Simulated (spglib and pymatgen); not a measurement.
**Hg$_{3}$S$_{2}$ICl: a form to analyse**

This cell was written in a non-standard basis with a shifted origin.

```
Hg3S2ICl
1.0
    0.26052   -14.52415    -7.66490
    5.04508    -2.03266    -7.82495
    0.76043   -21.46220     0.26257
Cl Hg I S
4 12 4 8
Direct
  0.28365   0.72080   0.15657
  0.82085   0.70150   0.12077
  0.72845   0.02020   0.66817
  0.19125   0.03950   0.70397
  0.90965   0.06280   0.22057
  0.50605   0.37050   0.91237
  0.17215   0.65230   0.95137
  0.10245   0.67820   0.60417
  0.17215   0.21750   0.95137
  0.83995   0.08870   0.87337
  0.48095   0.00650   0.19057
  0.53115   0.73450   0.63417
  0.00605   0.65620   0.41237
  0.00605   0.08480   0.41237
  0.50605   0.87050   0.91237
  0.83995   0.52350   0.87337
  0.24505   0.25410   0.16717
  0.76705   0.48690   0.65757
  0.76055   0.24300   0.15837
  0.25155   0.49800   0.66637
  0.51975   0.48190   0.64937
  0.49235   0.25910   0.17537
  0.51975   0.99470   0.64937
  0.00445   0.49240   0.66157
  0.49235   0.74630   0.17537
  0.00445   0.00260   0.66157
  0.00765   0.24860   0.16317
  0.00765   0.73840   0.16317
```

Problem. Determine the space group and list the independent atoms.

Solution. Monoclinic, point group 2/m, Pearson symbol mS56; the primitive cell holds 28 atoms. Sites, in one of the equivalent choices of origin:

Space group C2/m (No. 12); a = 18.818 Å, b = 9.530 Å, c = 13.377 Å, α = 90.00°, β = 132.82°, γ = 90.00°

```tsv
atom	site	symmetry	x	y	z
Hg	4h	2	0.5000	0.2143	0.5000
Hg	4i	m	0.1109	0.0000	0.7531
Hg	4f	-1	0.2500	0.2500	0.5000
Hg	4i	m	0.0959	0.5000	0.2118
Hg	8j	1	0.2305	0.2174	0.2051
S	8j	1	0.1246	0.2449	0.2524
S	8j	1	0.3815	0.2436	0.2507
I	4i	m	0.1270	0.5000	0.0005
I	4i	m	0.1226	0.0000	0.4938
Cl	4i	m	0.1458	0.0000	0.0232
Cl	4i	m	0.3721	0.0000	0.4782
```

Coordinates from mp-542474 of the Materials Project (computed, not measured). (spglib and pymatgen; tolerance 0.01 Å.)
